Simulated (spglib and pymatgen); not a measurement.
LaIn$_{3}$ structure problem

An unreduced description of a crystal follows.

```xyz
4
Lattice="0.0000 4.7740 0.0000 -4.7740 4.7740 4.7740 0.0000 0.0000 4.7740" Properties=species:S:1:pos:R:3 pbc="T T T"
In    -1.3923     4.2376     1.4910
In    -3.7793     6.6247     6.2650
In    -3.7793     4.2376     3.8780
La    -1.3923     1.8506     3.8780
```

Question: Reduce this cell to its standard setting and name the space group.

Answer: Cubic, point group m-3m, Pearson symbol cP4, Cu3Au type structure; the primitive cell holds 4 atoms. Sites, in one of the equivalent choices of origin:

Space group Pm-3m (No. 221); a = b = c = 4.7740 Å, α = β = γ = 90.00°

```json
[
 {"atom": "La", "site": "1a", "symmetry": "m-3m", "x": "0.0000", "y": "0.0000", "z": "0.0000"},
 {"atom": "In", "site": "3c", "symmetry": "4/mm.m", "x": "0.0000", "y": "0.5000", "z": "0.5000"}
]
```

The structure is the DFT-relaxed one (GGA, GGA+U or r2SCAN) of Materials Project entry mp-20729. (spglib and pymatgen; tolerance 0.01 Å.)
